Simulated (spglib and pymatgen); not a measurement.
```cif
data_Bi4Nd2Ni4
_chemical_formula_sum 'Nd2 Ni4 Bi4'
_space_group_name_H-M_alt 'P4/nmm :1'
_space_group_IT_number 129
_space_group_name_Hall 'P 4ab 2ab -1ab'
_cell_length_a 4.68264
_cell_length_b 4.68264
_cell_length_c 10.20727
_cell_angle_alpha 90.000
_cell_angle_beta 90.000
_cell_angle_gamma 90.000
loop_
_space_group_symop_operation_xyz
  'x, y, z'
  '-y+1/2, x+1/2, z'
  '-x, -y, z'
  'y+1/2, -x+1/2, z'
  'x+1/2, -y+1/2, -z'
  '-y, -x, -z'
  '-x+1/2, y+1/2, -z'
  'y, x, -z'
  '-x+1/2, -y+1/2, -z'
  'y, -x, -z'
  'x+1/2, y+1/2, -z'
  '-y, x, -z'
  '-x, y, z'
  'y+1/2, x+1/2, z'
  'x, -y, z'
  '-y+1/2, -x+1/2, z'
loop_
_atom_site_label
_atom_site_type_symbol
_atom_site_symmetry_multiplicity
_atom_site_Wyckoff_symbol
_atom_site_fract_x
_atom_site_fract_y
_atom_site_fract_z
_atom_site_occupancy
Nd1 Nd 2 c 0.00000 0.50000 0.23309 1
Ni1 Ni 2 c 0.50000 0.00000 0.37610 1
Ni2 Ni 2 a 0.00000 0.00000 0.00000 1
Bi1 Bi 2 c 0.50000 0.00000 0.12454 1
Bi2 Bi 2 b 0.50000 0.50000 0.50000 1
```

Which lines does a powder of this crystal give with Co Kα radiation (λ = 1.79026 Å)?

Simulated powder pattern, Co Kα, λ = 1.79026 Å (kinematic, ideal powder, no thermal factors, no anomalous dispersion; the 30 strongest lines at most, above 1 %, up to 2θ = 90°):

| 2θ (°) | d (Å) | I/Imax (%) | hkl |
|---|---|---|---|
| 20.20 | 5.104 | 12 | (002) |
| 24.28 | 4.256 | 4.1 | (101) |
| 30.07 | 3.450 | 12 | (102) |
| 30.51 | 3.402 | 20 | (003) |
| 31.37 | 3.311 | 9.8 | (110) |
| 33.02 | 3.150 | 54 | (111) |
| 37.60 | 2.778 | 100 | (112) |
| 37.96 | 2.753 | 63 | (103) |
| 41.07 | 2.552 | 2.0 | (004) |
| 44.95 | 2.341 | 86 | (200) |
| 49.75 | 2.128 | 5.0 | (202) |
| 52.57 | 2.021 | 40 | (114) |
| 55.04 | 1.937 | 5.4 | (212) |
| 55.30 | 1.929 | 17 | (203) |
| 57.15 | 1.871 | 18 | (105) |
| 60.25 | 1.783 | 34 | (213) |
| 62.51 | 1.725 | 2.4 | (204) |
| 65.46 | 1.656 | 29 | (220) |
| 68.09 | 1.599 | 6.0 | (106) |
| 71.15 | 1.539 | 3.3 | (205) |
| 72.54 | 1.513 | 14 | (116) |
| 73.92 | 1.489 | 7.9 | (223) |
| 75.30 | 1.465 | 12 | (311) |
| 75.52 | 1.462 | 16 | (215) |
| 78.02 | 1.422 | 26 | (312) |
| 78.24 | 1.419 | 8.3 | (303) |
| 85.36 | 1.320 | 7.1 | (216) |
| 88.23 | 1.286 | 2.1 | (225) |
| 88.68 | 1.281 | 21 | (314) |
| 89.11 | 1.276 | 6.0 | (008) |

The structure is the DFT-relaxed one (GGA, GGA+U or r2SCAN) of Materials Project entry mp-976277. Worked out with spglib and pymatgen to 0.01 Å.
